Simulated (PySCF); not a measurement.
Gas-phase reaction: 2 AlH₂Cl + Cl₂ + N₂ = 2 AlCl₂NH₂

Energies from PySCF, thermal terms from the rigid-rotor harmonic-oscillator model, ideal gas at 1 bar. † marks an energy on the PBE0/def2-TZVP geometry and frequencies; other levels use their own. MP2 and CCSD(T) freeze the core. All species are closed-shell singlets. B3LYP is the form with VWN-RPA correlation. AlH₂Cl, AlCl₂NH₂: computed as isolated molecules; such fragments, hydroxides, amides, oligomers or adducts are transient or little studied in the gas. MP2 isn't extrapolated to the basis-set limit. CCSD(T) isn't extrapolated to the basis-set limit.

```
level              ΔH°(298 K), kJ
-----------------  --------------
B3LYP/def2-TZVP†             -705
CCSD(T)/def2-SVP†               ?
HF/def2-TZVP†                   ?
MP2/def2-SVP†                -731
MP2/def2-TZVPP†                 ?
PBE0/def2-QZVP†                 ?
PBE0/def2-TZVP               -751
r2SCAN/def2-TZVP†            -775
```

Task: What belongs in the gaps?

Result: 
- CCSD(T)/def2-SVP†, ΔH°(298 K), kJ: -691
- HF/def2-TZVP†, ΔH°(298 K), kJ: -687
- MP2/def2-TZVPP†, ΔH°(298 K), kJ: -770
- PBE0/def2-QZVP†, ΔH°(298 K), kJ: -762
